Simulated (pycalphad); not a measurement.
Effect of Nb content in Ti-Nb

Computed with pycalphad from the COST 507 light-alloy database (1999), at 1 atm. These are 1990s assessments: newer ones move some temperatures and phases. Amounts are mole fractions of atoms. Kinetics are ignored, which matters at the lower temperatures.

```
alloy              liquidus (°C)  first solid  solidus (°C)          phases at 377 °C
-----------------  -------------  -----------  ------------  ------------------------
Ti-7.932Nb (wt.%)           1677       BCC_A2          1676  HCP_A3 0.96, BCC_A2 0.04
Ti-28.45Nb (wt.%)           1759       BCC_A2          1723  HCP_A3 0.83, BCC_A2 0.17
Ti-39.92Nb (wt.%)           1836       BCC_A2          1767  HCP_A3 0.74, BCC_A2 0.26
Ti-50Nb (wt.%)              1912       BCC_A2          1818  HCP_A3 0.65, BCC_A2 0.35
Ti-66.89Nb (wt.%)              …       BCC_A2             …                         …
Ti-80.49Nb (wt.%)           2192       BCC_A2          2084  BCC_A2 0.71, HCP_A3 0.29
```

**Question.** What belongs in the gaps?

**Answer.** 
- Ti-66.89Nb (wt.%), liquidus (°C): 2055
- Ti-66.89Nb (wt.%), solidus (°C): 1941
- Ti-66.89Nb (wt.%), phases at 377 °C: BCC_A2 0.53, HCP_A3 0.47

BCC_A2 is bcc; HCP_A3 is hcp.
